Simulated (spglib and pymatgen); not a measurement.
**KCrIO$_{6}$ in P2₁/c**

```cif
data_Cr4I4K4O24
_chemical_formula_sum 'K4 Cr4 I4 O24'
_space_group_name_H-M_alt 'P21/c'
_space_group_IT_number 14
_space_group_name_Hall '-P 2ybc'
_cell_length_a 9.36849
_cell_length_b 4.87217
_cell_length_c 14.30746
_cell_angle_alpha 90.000
_cell_angle_beta 107.516
_cell_angle_gamma 90.000
loop_
_atom_site_label
_atom_site_type_symbol
_atom_site_symmetry_multiplicity
_atom_site_Wyckoff_symbol
_atom_site_fract_x
_atom_site_fract_y
_atom_site_fract_z
_atom_site_occupancy
K1 K 4 e 0.10020 0.41060 0.16440 1
Cr1 Cr 4 e 0.77660 0.03720 0.02850 1
I1 I 4 e 0.57070 0.33240 0.16400 1
O1 O 4 e 0.28760 0.21030 0.05080 1
O2 O 4 e 0.75690 0.41700 0.23790 1
O3 O 4 e 0.12330 0.74980 0.01290 1
O4 O 4 e 0.61710 0.22200 0.04560 1
O5 O 4 e 0.44370 0.48860 0.28730 1
O6 O 4 e 0.12100 0.41810 0.36620 1
```

Question: Do the factor-group analysis of the Γ-point phonons.

Answer: Point group 2/m, 36 atoms in the primitive cell, 108 modes. Γ = 27Ag + 27Bg + 27Au + 27Bu. Acoustic: Au + 2Bu. IR active: 26Au + 25Bu. Raman active: 27Ag + 27Bg. Silent: none. (Labels as in phonopy's character tables, standard setting.)

Coordinates from mp-557449 of the Materials Project (computed, not measured). (spglib and pymatgen; tolerance 0.01 Å.)
